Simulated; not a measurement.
# N on Cu(111): change of the work function, part 2 of 4

Wanted: Δφ(θ) for N/Cu(111), starting from the fcc site.

Plane-wave DFT, PBE, built-in PAW (set soft_1); PAW set soft_1.

So far, work function, upper face (eV): step 2 (the clean slab) 4.79.

### 3. Adsorbate added, k-mesh 4×4×1, coverage 0.111 ML

System of this step: Cu36N (N/Cu(111)). The cell holds 37 atoms: 36 Cu and 1 N. Cell: a = 7.658 Å, b = 7.658 Å, c = 25.736 Å, α = 90.0°, β = 90.0°, γ = 60.0°. Vacuum lies along c.

The clean slab as it ended is repeated in the plane and the adsorbate is set on one face; the cell's size fixes the coverage, and the k-mesh shrinks with it to keep the sampling density about even. Adsorbate and upper layers relax, since the dipole depends on the height.

Contents of input.yaml:

```yaml
crystal:
  lattice:
    - [7.6579664403, 1.0e-10, 0.0]
    - [3.8289832201, 6.6319934787, 0.0]
    - [0.0, 0.0, 25.7358912478]
  atoms:
    - { symbol: Cu, position: [0.0, 0.0, 0.3497061716] }
    - { symbol: Cu, position: [0.1111111111, 0.1111111111, 0.4306916891] }
    - { symbol: Cu, position: [0.2222222222, 0.2222222222, 0.5116772066] }
    - { symbol: Cu, position: [0.0, 0.0, 0.5926627242] }
    - { symbol: Cu, position: [0.0, 0.3333333333, 0.3497061716] }
    - { symbol: Cu, position: [0.1111111111, 0.4444444444, 0.4306916891] }
    - { symbol: Cu, position: [0.2222222222, 0.5555555556, 0.5116772066] }
    - { symbol: Cu, position: [0.0, 0.3333333333, 0.5926627242] }
    - { symbol: Cu, position: [0.0, 0.6666666667, 0.3497061716] }
    - { symbol: Cu, position: [0.1111111111, 0.7777777778, 0.4306916891] }
    - { symbol: Cu, position: [0.2222222222, 0.8888888889, 0.5116772066] }
    - { symbol: Cu, position: [0.0, 0.6666666667, 0.5926627242] }
    - { symbol: Cu, position: [0.3333333333, 0.0, 0.3497061716] }
    - { symbol: Cu, position: [0.4444444444, 0.1111111111, 0.4306916891] }
    - { symbol: Cu, position: [0.5555555556, 0.2222222222, 0.5116772066] }
    - { symbol: Cu, position: [0.3333333333, 0.0, 0.5926627242] }
    - { symbol: Cu, position: [0.3333333333, 0.3333333333, 0.3497061716] }
    - { symbol: Cu, position: [0.4444444444, 0.4444444444, 0.4306916891] }
    - { symbol: Cu, position: [0.5555555556, 0.5555555556, 0.5116772066] }
    - { symbol: Cu, position: [0.3333333333, 0.3333333333, 0.5926627242] }
    - { symbol: Cu, position: [0.3333333333, 0.6666666667, 0.3497061716] }
    - { symbol: Cu, position: [0.4444444444, 0.7777777778, 0.4306916891] }
    - { symbol: Cu, position: [0.5555555556, 0.8888888889, 0.5116772066] }
    - { symbol: Cu, position: [0.3333333333, 0.6666666667, 0.5926627242] }
    - { symbol: Cu, position: [0.6666666667, 0.0, 0.3497061716] }
    - { symbol: Cu, position: [0.7777777778, 0.1111111111, 0.4306916891] }
    - { symbol: Cu, position: [0.8888888889, 0.2222222222, 0.5116772066] }
    - { symbol: Cu, position: [0.6666666667, 0.0, 0.5926627242] }
    - { symbol: Cu, position: [0.6666666667, 0.3333333333, 0.3497061716] }
    - { symbol: Cu, position: [0.7777777778, 0.4444444444, 0.4306916891] }
    - { symbol: Cu, position: [0.8888888889, 0.5555555556, 0.5116772066] }
    - { symbol: Cu, position: [0.6666666667, 0.3333333333, 0.5926627242] }
    - { symbol: Cu, position: [0.6666666667, 0.6666666667, 0.3497061716] }
    - { symbol: Cu, position: [0.7777777778, 0.7777777778, 0.4306916891] }
    - { symbol: Cu, position: [0.8888888889, 0.8888888889, 0.5116772066] }
    - { symbol: Cu, position: [0.6666666667, 0.6666666667, 0.5926627242] }
    - { symbol: "N", position: [0.1111111111, 0.1111111111, 0.6502938284] }
kpoints:
  mp_grid: { grid: [4, 4, 1] }
hamiltonian:
  xc: pbe
  pseudopotentials: { kind: paw, paw: { folder: soft_1 } }
scf:
  occupations: { method: fermi_dirac, width: 0.1 }
  convergence: { dr2_threshold: 1.0e-08 }
efield:
  axis: 3
  dipole_correction: true
  ramp_position: 0.97
  ramp_width: 0.06
relax:
  f_tol: 0.02
  max_steps: 60
  constraints:
    - { sites: [0, 1, 4, 5, 8, 9, 12, 13, 16, 17, 20, 21, 24, 25, 28, 29, 32, 33] }
output:
  write_potential: true
  write_density: true
  volumetric_format: npy
```

The run is started by

```bash
$ dft run input.yaml --threads 4 --pin off --max-ram 16384MiB --backend cpu --events-out ev --progress --plain --runs-dir out
```

Numbers of over 12 decimals in the logs are rounded to 6 here.

Output:

```text
[...]
Crystal: 37 atoms, lattice volume = 1307.064 Å³
Basis set: ecut = 420 eV, 25497 PW (Γ), exchange–correlation on 108×108×360 points (8 copies of the dense FFT grid, shifted against one another)
Bands: 414, of which v1, the nominal top of the filled ones, is band 345 counted from 1 (344 counted from 0)
Symmetry: 6 space group operations
[...]
k-points: 4 of 16 (time reversal used)
[...]
SCF iter   1: F=—  HF=-238914.404538 eV  |F-HF|=—  |Δ(HF+E_count)|=         —  Δρ=1.54e-1  dr2=2.12e2  ethr=3.10e-3  p=0.000 e·Å  D=5.13e-8 V/Å  ΔV_dip=-0.00 eV  dr2_dipole=3.48e0  V_vac-E_F(+/−)=4.42/4.42 eV  ⟨swp⟩=7.2  Hψ=6904  notcnv=0  defer=150
[...]
SCF iter  16: F=-238880.000066 eV  HF=-238880.000066 eV  |F-HF|=1.01e-7  |Δ(HF+E_count)|=   7.84e-8  Δρ=9.43e-7  dr2=9.01e-9  ethr=1.45e-12  p=-0.216 e·Å  D=-2.99e-2 V/Å  ΔV_dip=0.77 eV  dr2_dipole=4.61e-10  V_vac-E_F(+/−)=5.57/4.80 eV  ⟨swp⟩=8.0  Hψ=9673  notcnv=0
SCF 1 converged in 16 iterations: F = -238880.000066 eV  dr2 = 9.01e-9
[...]
relax step   1: F+E_penalty+E_count = -238880.00006617 eV  Δ(F+E_penalty+E_count) = +0.000e0 eV  max|allowed force component| = 3.444e0 eV/Å  Δτ_max = 0.0000 Å  (16 SCF iters, accepted)
[...]
iter 1 solved again at ethr=5.37e-5 eV; its pass at ethr=3.10e-3 eV (dr2=3.70e-1 eV) is discarded
[...]
SCF iter  12: F=-238880.478858 eV  HF=-238880.478858 eV  |F-HF|=1.65e-7  |Δ(HF+E_count)|=   5.97e-7  Δρ=5.42e-7  dr2=2.89e-9  ethr=1.45e-12  p=-0.179 e·Å  D=-2.48e-2 V/Å  ΔV_dip=0.64 eV  dr2_dipole=5.03e-12  V_vac-E_F(+/−)=5.44/4.81 eV  ⟨swp⟩=7.0  Hψ=10415  notcnv=0
SCF 2 converged in 12 iterations: F = -238880.478858 eV  dr2 = 2.89e-9
[...]
relax step   2: F+E_penalty+E_count = -238880.47885779 eV  Δ(F+E_penalty+E_count) = -4.788e-1 eV  max|allowed force component| = 2.557e0 eV/Å  Δτ_max = 0.1552 Å  (12 SCF iters, accepted)
SCF iter   1: F=—  HF=-238880.961358 eV  |F-HF|=—  |Δ(HF+E_count)|=         —  Δρ=7.23e-3  dr2=5.64e-1  ethr=1.09e-3  p=-0.179 e·Å  D=-2.48e-2 V/Å  ΔV_dip=0.64 eV  dr2_dipole=8.64e-3  V_vac-E_F(+/−)=5.44/4.80 eV  ⟨swp⟩=5.5  Hψ=3396  notcnv=0  defer=190
[...]
SCF iter  13: F=-238880.846993 eV  HF=-238880.846993 eV  |F-HF|=2.72e-8  |Δ(HF+E_count)|=   9.58e-8  Δρ=6.63e-7  dr2=5.46e-9  ethr=1.45e-12  p=-0.120 e·Å  D=-1.66e-2 V/Å  ΔV_dip=0.43 eV  dr2_dipole=2.56e-11  V_vac-E_F(+/−)=5.24/4.81 eV  ⟨swp⟩=8.0  Hψ=9521  notcnv=0
SCF 3 converged in 13 iterations: F = -238880.846993 eV  dr2 = 5.46e-9
relax step   3: F+E_penalty+E_count = -238880.84699261 eV  Δ(F+E_penalty+E_count) = -3.681e-1 eV  max|allowed force component| = 4.399e-1 eV/Å  Δτ_max = 0.1949 Å  (13 SCF iters, accepted)
[...]
relax step   4: F+E_penalty+E_count = -238880.88212985 eV  Δ(F+E_penalty+E_count) = -3.514e-2 eV  max|allowed force component| = 1.129e-1 eV/Å  Δτ_max = 0.0341 Å  (11 SCF iters, accepted)
SCF iter   1: F=—  HF=-238880.891475 eV  |F-HF|=—  |Δ(HF+E_count)|=         —  Δρ=1.38e-3  dr2=1.08e-2  ethr=1.42e-5  p=-0.117 e·Å  D=-1.62e-2 V/Å  ΔV_dip=0.42 eV  dr2_dipole=1.33e-5  V_vac-E_F(+/−)=5.23/4.81 eV  ⟨swp⟩=4.0  Hψ=4570  notcnv=0  defer=190
[...]
SCF iter  10: F=-238880.887203 eV  HF=-238880.887203 eV  |F-HF|=1.20e-7  |Δ(HF+E_count)|=   1.22e-7  Δρ=5.90e-7  dr2=3.67e-9  ethr=1.45e-12  p=-0.112 e·Å  D=-1.55e-2 V/Å  ΔV_dip=0.40 eV  dr2_dipole=8.64e-11  V_vac-E_F(+/−)=5.21/4.81 eV  ⟨swp⟩=8.0  Hψ=9683  notcnv=0
SCF 5 converged in 10 iterations: F = -238880.887203 eV  dr2 = 3.67e-9
relax step   5: F+E_penalty+E_count = -238880.88720324 eV  Δ(F+E_penalty+E_count) = -5.073e-3 eV  max|allowed force component| = 1.879e-2 eV/Å  Δτ_max = 0.0223 Å  (10 SCF iters, accepted)
NSCF: frozen V_eff on 4 k-points
[...]
SCF converged after 10 iterations
Free energy (F): -238880.887203 eV
[...]
Internal energy: -238880.420875 eV  (E = F + TS)
E sigma→0 (E₀):  -238880.654039 eV
Entropy (-TS):   -0.466328 eV (-12.603 meV/atom)
Fermi energy:    2.045491 eV
Dipole field:    D = -0.015512 V/Å  (p = -0.112048 e·Å, saw-weighted, corrected)
Work function:   Φ+ = 5.2095 eV   Φ− = 4.8103 eV
[...]
--- Forces (eV/Å), atoms counted from 1 ---
  atom   1  Cu     0.01453229     0.00839022    -0.01046592
  atom   2  Cu     0.00000000     0.00000000    -0.03354439
  atom   3  Cu     0.00070176     0.00040516     0.00647814
  atom   4  Cu    -0.01001350    -0.00578130    -0.01205984
  atom   5  Cu     0.00000000    -0.01678044    -0.01046592
  atom   6  Cu     0.01380530    -0.00484075     0.00809810
  atom   7  Cu     0.00076996    -0.00044454    -0.00069779
  atom   8  Cu    -0.00000000     0.01156260    -0.01205984
  atom   9  Cu    -0.01109384     0.00640503     0.01448483
  atom  10  Cu     0.01109486    -0.00953537     0.00809810
  atom  11  Cu     0.00000000    -0.00081032     0.00647814
  atom  12  Cu    -0.00254105     0.00146707     0.00008774
  atom  13  Cu    -0.01453229     0.00839022    -0.01046592
  atom  14  Cu     0.00271044     0.01437612     0.00809810
  atom  15  Cu    -0.00000000     0.00088907    -0.00069779
  atom  16  Cu     0.01001350    -0.00578130    -0.01205984
  atom  17  Cu     0.01006792     0.00581272    -0.00513258
  atom  18  Cu     0.00000000    -0.00000000    -0.02694874
  atom  19  Cu    -0.00076996    -0.00044454    -0.00069779
  atom  20  Cu     0.00652239     0.00376570    -0.00325480
  atom  21  Cu     0.00000000    -0.01162543    -0.00513258
  atom  22  Cu    -0.01109486    -0.00953537     0.00809810
  atom  23  Cu    -0.00201901     0.00116568    -0.00047249
  atom  24  Cu     0.00000000    -0.00753140    -0.00325480
  atom  25  Cu     0.00000000    -0.01281006     0.01448483
  atom  26  Cu    -0.00271044     0.01437612     0.00809810
  atom  27  Cu    -0.00070176     0.00040516     0.00647814
  atom  28  Cu     0.00000000    -0.00293415     0.00008774
  atom  29  Cu    -0.01006792     0.00581272    -0.00513258
  atom  30  Cu    -0.01380530    -0.00484075     0.00809810
  atom  31  Cu     0.00000000    -0.00233135    -0.00047249
  atom  32  Cu    -0.00652239     0.00376570    -0.00325480
  atom  33  Cu     0.01109384     0.00640503     0.01448483
  atom  34  Cu     0.00000000     0.00000000     0.02626049
  atom  35  Cu     0.00201901     0.00116568    -0.00047249
  atom  36  Cu     0.00254105     0.00146707     0.00008774
  atom  37  N      0.00000000    -0.00000000     0.01878901
  max |Σ_I F_I| component: 4.68e-5 eV/Å
--- Band table (eV) ---
  k-point 0: bands = [... 341 lower, 1.2091, 1.2091, 1.4943, 1.6606, 1.6606, 1.6866, 2.2182, 2.4561, ... 65 higher]
  k-point 1: bands = [... 341 lower, 1.2727, 1.3430, 1.5326, 1.7943, 1.9828, 2.2866, 2.6182, 2.7081, ... 65 higher]
  k-point 2: bands = [... 341 lower, 1.8928, 1.9201, 2.0432, 2.1357, 2.1824, 2.2632, 2.4794, 2.6534, ... 65 higher]
  k-point 3: bands = [... 341 lower, 1.8765, 1.9079, 2.0593, 2.1106, 2.4439, 2.5091, 2.5291, 2.6156, ... 65 higher]
--- Relaxed structure (5 steps of the walk, 5 accepted, 0 SCFs on fresh bases) ---
  F+E_penalty+E_count = -238880.88720324 eV   max|allowed force component| = 1.879e-2 eV/Å
  atoms:
    - { symbol: Cu, position: [1.1111113280699718e-11, 1.1111113280699722e-11, 0.3497061716] }
    - { symbol: Cu, position: [0.111111, 0.111111, 0.4306916891] }
    - { symbol: Cu, position: [0.221603, 0.221603, 0.511936] }
    - { symbol: Cu, position: [-0.00499862, -0.00499862, 0.595839] }
    - { symbol: Cu, position: [1.1111139786024182e-11, 0.333333, 0.3497061716] }
    - { symbol: Cu, position: [0.111111, 0.444444, 0.4306916891] }
    - { symbol: Cu, position: [0.221450, 0.555942, 0.511251] }
    - { symbol: Cu, position: [-0.00499862, 0.343331, 0.595839] }
    - { symbol: Cu, position: [-2.2222224060897133e-11, 0.666667, 0.3497061716] }
    - { symbol: Cu, position: [0.111111, 0.777778, 0.4306916891] }
    - { symbol: Cu, position: [0.221603, 0.890126, 0.511936] }
    - { symbol: Cu, position: [-0.00123909, 0.667286, 0.591123] }
    - { symbol: Cu, position: [0.333333, 1.1111113280699725e-11, 0.3497061716] }
    - { symbol: Cu, position: [0.444444, 0.111111, 0.4306916891] }
    - { symbol: Cu, position: [0.555942, 0.221450, 0.511251] }
    - { symbol: Cu, position: [0.343331, -0.00499862, 0.595839] }
    - { symbol: Cu, position: [0.333333, 0.333333, 0.3497061716] }
    - { symbol: Cu, position: [0.444444, 0.444444, 0.4306916891] }
    - { symbol: Cu, position: [0.555942, 0.555942, 0.511251] }
    - { symbol: Cu, position: [0.335136, 0.335136, 0.591633] }
    - { symbol: Cu, position: [0.333333, 0.666667, 0.3497061716] }
    - { symbol: Cu, position: [0.444444, 0.777778, 0.4306916891] }
    - { symbol: Cu, position: [0.553722, 0.889806, 0.511541] }
    - { symbol: Cu, position: [0.335136, 0.663062, 0.591633] }
    - { symbol: Cu, position: [0.666667, -2.2222204306928902e-11, 0.3497061716] }
    - { symbol: Cu, position: [0.777778, 0.111111, 0.4306916891] }
    - { symbol: Cu, position: [0.890126, 0.221603, 0.511936] }
    - { symbol: Cu, position: [0.667286, -0.00123909, 0.591123] }
    - { symbol: Cu, position: [0.666667, 0.333333, 0.3497061716] }
    - { symbol: Cu, position: [0.777778, 0.444444, 0.4306916891] }
    - { symbol: Cu, position: [0.889806, 0.553722, 0.511541] }
    - { symbol: Cu, position: [0.663062, 0.335136, 0.591633] }
    - { symbol: Cu, position: [0.666667, 0.666667, 0.3497061716] }
    - { symbol: Cu, position: [0.777778, 0.777778, 0.4306916891] }
    - { symbol: Cu, position: [0.889806, 0.889806, 0.511541] }
    - { symbol: Cu, position: [0.667286, 0.667286, 0.591123] }
    - { symbol: N, position: [0.111111, 0.111111, 0.634639] }
```

It took 15 min on 4 threads of Arm Neoverse V1, shared host; peak memory 9.4 GiB; 43 min of CPU time.

This run has no spin polarisation although its electron count is odd.

The steps of the relaxation:

```
step  energy less that of the first step (eV)  largest force component (eV/Å)
   1                                   0.0000                          3.4435
   2                                  -0.4788                          2.5567
   3                                  -0.8469                          0.4399
   4                                  -0.8821                          0.1129
   5                                  -0.8871                          0.0188
```

Forces are held to the 6 operations that the run works with; a distortion that breaks them can't arise in this run.

The atoms that moved most (Å):

```
atom      dx      dy      dz  length
 N37   0.000   0.000  -0.403   0.403
 Cu8   0.000   0.066   0.082   0.105
 Cu4  -0.057  -0.033   0.082   0.105
Cu16   0.057  -0.033   0.082   0.105
Cu36   0.007   0.004  -0.040   0.040
Cu12  -0.007   0.004  -0.040   0.040
Cu28   0.000  -0.008  -0.040   0.040
Cu32  -0.021   0.012  -0.026   0.036
```

Final coordinates:

```cif
data_structure
_symmetry_space_group_name_H-M 'P 1'
_symmetry_Int_Tables_number 1
_cell_length_a 7.6580
_cell_length_b 7.6580
_cell_length_c 25.7359
_cell_angle_alpha 90.000
_cell_angle_beta 90.000
_cell_angle_gamma 60.000
_cell_volume 1307.06
loop_
_atom_site_label
_atom_site_type_symbol
_atom_site_fract_x
_atom_site_fract_y
_atom_site_fract_z
_atom_site_occupancy
Cu1 Cu 0.00000 0.00000 0.34971 1
Cu2 Cu 0.11111 0.11111 0.43069 1
Cu3 Cu 0.22160 0.22160 0.51194 1
Cu4 Cu 0.99500 0.99500 0.59584 1
Cu5 Cu 0.00000 0.33333 0.34971 1
Cu6 Cu 0.11111 0.44444 0.43069 1
Cu7 Cu 0.22145 0.55594 0.51125 1
Cu8 Cu 0.99500 0.34333 0.59584 1
Cu9 Cu 0.00000 0.66667 0.34971 1
Cu10 Cu 0.11111 0.77778 0.43069 1
Cu11 Cu 0.22160 0.89013 0.51194 1
Cu12 Cu 0.99876 0.66729 0.59112 1
Cu13 Cu 0.33333 0.00000 0.34971 1
Cu14 Cu 0.44444 0.11111 0.43069 1
Cu15 Cu 0.55594 0.22145 0.51125 1
Cu16 Cu 0.34333 0.99500 0.59584 1
Cu17 Cu 0.33333 0.33333 0.34971 1
Cu18 Cu 0.44444 0.44444 0.43069 1
Cu19 Cu 0.55594 0.55594 0.51125 1
Cu20 Cu 0.33514 0.33514 0.59163 1
Cu21 Cu 0.33333 0.66667 0.34971 1
Cu22 Cu 0.44444 0.77778 0.43069 1
Cu23 Cu 0.55372 0.88981 0.51154 1
Cu24 Cu 0.33514 0.66306 0.59163 1
Cu25 Cu 0.66667 0.00000 0.34971 1
Cu26 Cu 0.77778 0.11111 0.43069 1
Cu27 Cu 0.89013 0.22160 0.51194 1
Cu28 Cu 0.66729 0.99876 0.59112 1
Cu29 Cu 0.66667 0.33333 0.34971 1
Cu30 Cu 0.77778 0.44444 0.43069 1
Cu31 Cu 0.88981 0.55372 0.51154 1
Cu32 Cu 0.66306 0.33514 0.59163 1
Cu33 Cu 0.66667 0.66667 0.34971 1
Cu34 Cu 0.77778 0.77778 0.43069 1
Cu35 Cu 0.88981 0.88981 0.51154 1
Cu36 Cu 0.66729 0.66729 0.59112 1
N37 N 0.11111 0.11111 0.63464 1
```

This step gave:

- energy at zero smearing: -238880.6540 eV
- work function, upper face: 5.209 eV
- work function, lower face: 4.810 eV
- dipole along the normal: -0.1120 e·Å
- step between the vacuum levels: 0.3992 eV

Running mean over 2.084 Å of the planar mean; the ramp of the sawtooth is left out. Table of electron's electrostatic potential energy less the Fermi level by z:

z (Å), electron's electrostatic potential energy less the Fermi level (eV) and a bar from the least value:
```
      3.5       4.81 #############################
      4.0       4.81 #############################
      4.5       4.81 #############################
      5.0       4.81 #############################
      5.5       4.80 #############################
      6.0       4.76 #############################
      6.5       4.62 #############################
      7.0       4.13 ############################
      7.5       1.95 #######################
      8.0      -3.24 #############
      8.5      -7.96 ####
      9.0      -9.46 #
      9.5      -9.65 
     10.0      -9.70 
     10.5      -9.74 
     11.0      -9.77 
     11.5      -9.77 
     12.0      -9.76 
     12.5      -9.75 
     13.0      -9.75 
     13.5      -9.74 
     14.0      -9.67 
     14.5      -9.65 
     15.0      -9.76 
     15.5      -9.51 #
     16.0      -6.60 ######
     16.5      -0.96 ##################
     17.0       3.11 ##########################
     17.5       4.53 #############################
     18.0       5.06 ##############################
     18.5       5.17 ##############################
     19.0       5.20 ##############################
     19.5       5.21 ##############################
     20.0       5.21 ##############################
     20.5       5.21 ##############################
     21.0       5.21 ##############################
     21.5       5.21 ##############################
     22.0       5.21 ##############################
     22.5       5.21 ##############################
```

The relaxation took 5 steps and lowered the energy by 0.89 eV; the largest force on the free atoms ends at 0.019 eV/Å.

The covered face has 5.21 eV, +0.42 eV against the clean one; the bare back face has moved by +0.02 eV, a measure of how thin the slab is.

(Continued in part 3 of 4.)

[Logs are printed without paths, hosts, clocks, repeated set-up lines and the standing remarks that a program may print on its own settings, such as how far it seeks lower states.]

[Hosts, paths, dates, database ids (printed as entryN), source tags and the programs' standing remarks are cut or masked in the printed files.]

[Maps of the electrostatic potential energy from the program leave out the sawtooth potential of an applied field or a dipole correction, so their vacuum need not be flat; planar profiles and work functions include it.]
